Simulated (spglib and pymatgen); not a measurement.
**MgZnS2 in P-4m2**

```cif
data_MgS2Zn
_chemical_formula_sum 'Mg1 Zn1 S2'
_space_group_name_H-M_alt 'P-4m2'
_space_group_IT_number 115
_space_group_name_Hall 'P -4 -2'
_cell_length_a 3.89972
_cell_length_b 3.89972
_cell_length_c 5.53406
_cell_angle_alpha 90.000
_cell_angle_beta 90.000
_cell_angle_gamma 90.000
loop_
_atom_site_label
_atom_site_type_symbol
_atom_site_symmetry_multiplicity
_atom_site_Wyckoff_symbol
_atom_site_fract_x
_atom_site_fract_y
_atom_site_fract_z
_atom_site_occupancy
Mg1 Mg 1 c 0.50000 0.50000 0.50000 1
Zn1 Zn 1 a 0.00000 0.00000 0.00000 1
S1 S 2 g 0.00000 0.50000 0.23759 1
```

How many optical modes are there at Γ, of which symmetry, and which show in IR and Raman spectra?

Point group -42m, 4 atoms in the primitive cell, 12 modes. Γ = A1 + 3B2 + 4E. Acoustic: B2 + E. IR active: 2B2 + 3E. Raman active: A1 + 2B2 + 3E. Silent: none. (Labels as in phonopy's character tables, standard setting.)

Coordinates from mp-1221929 of the Materials Project (computed, not measured). (spglib and pymatgen; tolerance 0.01 Å.)
